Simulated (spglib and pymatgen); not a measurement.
## Hg2I3Br in Cm

Space group Cm (No. 8); a = 7.5091 Å, b = 5.2013 Å, c = 14.0707 Å, α = 90.00°, β = 91.51°, γ = 90.00°

| atom | site | symmetry | x | y | z |
|---|---|---|---|---|---|
| Hg | 2a | m | 0.1598 | 0.5000 | 0.3341 |
| Hg | 2a | m | 0.3356 | 0.0000 | 0.8310 |
| I | 2a | m | 0.4076 | 0.0000 | 0.4638 |
| I | 2a | m | 0.0923 | 0.5000 | 0.9631 |
| I | 2a | m | 0.4140 | 0.5000 | 0.2046 |
| Br | 2a | m | 0.0908 | 0.0000 | 0.7082 |

What layers does a cut along (100) meet, and what is the surface unit cell?

Surface mesh 5.201 Å × 14.071 Å, angle 90.0°, area 73.19 Å². The stacking repeats (up to a lateral shift) every 3.753 Å. Layers (atoms within 0.1 Å grouped), per mesh:

```tsv
layer	height (Å)	atoms	gap to next (Å)
1	0.01	Br I	0.51
2	0.52	Hg	1.32
3	1.84	Hg	0.56
4	2.40	I2	1.36
```

The structure is the DFT-relaxed one (GGA, GGA+U or r2SCAN) of Materials Project entry mp-1223967. (spglib and pymatgen; tolerance 0.01 Å.)
